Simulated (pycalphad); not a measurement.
All values are pycalphad results on the COST 507 light-alloy database (1999) (1 atm), not direct measurements. These are 1990s assessments: newer ones move some temperatures and phases. Amounts are mole fractions of atoms.

### Question
Give the equilibrium state of Al-2.599Li-1.032Cu (wt.%) at 675 K.

### Answer
```
T = 675.00 K, P = 101325 Pa, N = 1 mol of atoms
G = -27274 J/mol, H = 7374 J/mol, S = 51.33 J/(mol K)  (SER reference)
chemical potentials (J/mol): Al -24116, Li -54948, Cu -83593
phase             fraction      x(Al)      x(Li)      x(Cu)
FCC_A1              0.9454     0.9214     0.0782   0.000463
ALCULI_T2           0.0333     0.5700     0.3200     0.1100
ALLI                0.0214     0.5347     0.4653       none
```

### Question
Give the equilibrium state of Al-2.599Li-1.032Cu (wt.%) at 750 K.

### Answer
FCC_A1, fraction 0.980, with 2.5 Li, 0.49 Cu wt.%; ALCULI_T2, fraction 0.020, with 9.0 Li, 28.4 Cu wt.%.

Database names, with the compositions (at.%) that they take in these runs: ALCULI_T2: Al 57 Li 32 Cu 11; ALLI: Al 53 Li 46. FCC_A1 is fcc. An entry "none" or "no" means that the model of the phase leaves that element out.
